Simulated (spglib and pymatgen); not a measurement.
A powder of ZrGa3 is tetragonal.

Simulated powder pattern, Cu Kα, λ = 1.54184 Å (kinematic, ideal powder, no thermal factors, no anomalous dispersion; the 18 strongest lines at most, above 1 %, up to 2θ = 90°):

```json
[
 {"2θ (°)": "24.91", "I/Imax (%)": "1.2"},
 {"2θ (°)": "38.26", "I/Imax (%)": "100"},
 {"2θ (°)": "39.61", "I/Imax (%)": "23"},
 {"2θ (°)": "46.75", "I/Imax (%)": "28"},
 {"2θ (°)": "62.90", "I/Imax (%)": "22"},
 {"2θ (°)": "68.26", "I/Imax (%)": "8.7"},
 {"2θ (°)": "70.98", "I/Imax (%)": "15"},
 {"2θ (°)": "81.05", "I/Imax (%)": "21"},
 {"2θ (°)": "81.91", "I/Imax (%)": "10"},
 {"2θ (°)": "85.33", "I/Imax (%)": "2.3"}
]
```

Question: What lattice and cell parameters give these lines?

Answer: Centring I, a = b = 3.886 Å, c = 9.101 Å, α = β = γ = 90.00°. Lines: 24.91° (101), 38.26° (112), 39.61° (004), 46.75° (200), 62.90° (204), 68.26° (220), 70.98° (116), 81.05° (312), 81.91° (224), 85.33° (008). The structure behind the pattern has space group I4/mmm (No. 139); the lines alone need not fix it.

The structure is the DFT-relaxed one (GGA, GGA+U or r2SCAN) of Materials Project entry mp-30685. Analysis: spglib and pymatgen, 0.01 Å.
